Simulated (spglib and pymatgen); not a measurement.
# NaNi₂H₃(SO₅)₂ structure problem

Here is the system:

```yaml
crystal:
  lattice:
    - [4.34047, -3.13621, 0.00000]
    - [4.34047, 3.13621, 0.00000]
    - [-3.16900, 0.00000, 6.69696]
  atoms:
    - { symbol: Na, position: [0.49810, 0.49810, 0.49900] }
    - { symbol: Ni, position: [0.49780, 0.99620, 0.99950] }
    - { symbol: Ni, position: [0.99620, 0.49780, 0.99950] }
    - { symbol: H, position: [0.30130, 0.30130, 0.76430] }
    - { symbol: H, position: [0.68780, 0.68780, 0.22800] }
    - { symbol: H, position: [0.49050, 0.49050, 0.99250] }
    - { symbol: S, position: [0.90490, 0.90490, 0.70610] }
    - { symbol: S, position: [0.09060, 0.09060, 0.29160] }
    - { symbol: O, position: [0.34160, 0.34160, 0.91090] }
    - { symbol: O, position: [0.64870, 0.64870, 0.08200] }
    - { symbol: O, position: [0.81610, 0.20890, 0.75120] }
    - { symbol: O, position: [0.20890, 0.81610, 0.75120] }
    - { symbol: O, position: [0.17790, 0.78670, 0.24670] }
    - { symbol: O, position: [0.78670, 0.17790, 0.24670] }
    - { symbol: O, position: [0.77720, 0.77720, 0.49870] }
    - { symbol: O, position: [0.21890, 0.21890, 0.49890] }
    - { symbol: O, position: [0.80960, 0.80960, 0.83940] }
    - { symbol: O, position: [0.18750, 0.18750, 0.15990] }
```

### Question
Determine the space group and list the independent atoms.

### Answer
Monoclinic, point group m, Pearson symbol mS36; the primitive cell holds 18 atoms. Sites, in one of the equivalent choices of origin:

Space group Cm (No. 8); a = 8.681 Å, b = 6.272 Å, c = 7.409 Å, α = γ = 90.00°, β = 115.32°

```json
[
 {"atom": "Na", "site": "2a", "symmetry": "m", "x": "0.0019", "y": "0.5000", "z": "0.5010"},
 {"atom": "Ni", "site": "4b", "symmetry": "1", "x": "0.2530", "y": "0.2492", "z": "0.0005"},
 {"atom": "H", "site": "2a", "symmetry": "m", "x": "0.1987", "y": "0.5000", "z": "0.2357"},
 {"atom": "H", "site": "2a", "symmetry": "m", "x": "0.3122", "y": "0.0000", "z": "0.7720"},
 {"atom": "H", "site": "2a", "symmetry": "m", "x": "0.0095", "y": "0.5000", "z": "0.0075"},
 {"atom": "S", "site": "2a", "symmetry": "m", "x": "0.0951", "y": "0.0000", "z": "0.2939"},
 {"atom": "S", "site": "2a", "symmetry": "m", "x": "0.4094", "y": "0.5000", "z": "0.7084"},
 {"atom": "O", "site": "2a", "symmetry": "m", "x": "0.1584", "y": "0.5000", "z": "0.0891"},
 {"atom": "O", "site": "2a", "symmetry": "m", "x": "0.3513", "y": "0.0000", "z": "0.9180"},
 {"atom": "O", "site": "4b", "symmetry": "1", "x": "0.4875", "y": "0.3036", "z": "0.2488"},
 {"atom": "O", "site": "4b", "symmetry": "1", "x": "0.0177", "y": "0.1956", "z": "0.7533"},
 {"atom": "O", "site": "2a", "symmetry": "m", "x": "0.2228", "y": "0.0000", "z": "0.5013"},
 {"atom": "O", "site": "2a", "symmetry": "m", "x": "0.2811", "y": "0.5000", "z": "0.5011"},
 {"atom": "O", "site": "2a", "symmetry": "m", "x": "0.1904", "y": "0.0000", "z": "0.1606"},
 {"atom": "O", "site": "2a", "symmetry": "m", "x": "0.3125", "y": "0.5000", "z": "0.8401"}
]
```

Structure: Materials Project mp-1221038, relaxed with DFT. Worked out with spglib and pymatgen to 0.01 Å.
